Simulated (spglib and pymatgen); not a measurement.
Space group P6₃/mmc (No. 194); a = b = 4.7157 Å, c = 7.2785 Å, α = β = 90.00°, γ = 120.00°

```json
[
 {"atom": "Dy", "site": "2a", "symmetry": "-3m.", "x": "0.0000", "y": "0.0000", "z": "0.0000"},
 {"atom": "Zn", "site": "2c", "symmetry": "-6m2", "x": "0.3333", "y": "0.6667", "z": "0.2500"},
 {"atom": "Tl", "site": "2d", "symmetry": "-6m2", "x": "0.6667", "y": "0.3333", "z": "0.2500"}
]
```

Generate every atomic position in the conventional cell.

6 atoms, in fractional coordinates:

| atom | x | y | z |
|---|---|---|---|
| Dy | 0.0000 | 0.0000 | 0.0000 |
| Dy | 0.0000 | 0.0000 | 0.5000 |
| Zn | 0.3333 | 0.6667 | 0.2500 |
| Zn | 0.6667 | 0.3333 | 0.7500 |
| Tl | 0.3333 | 0.6667 | 0.7500 |
| Tl | 0.6667 | 0.3333 | 0.2500 |

Coordinates from mp-1018680 of the Materials Project (computed, not measured). Analysis: spglib and pymatgen, 0.01 Å.
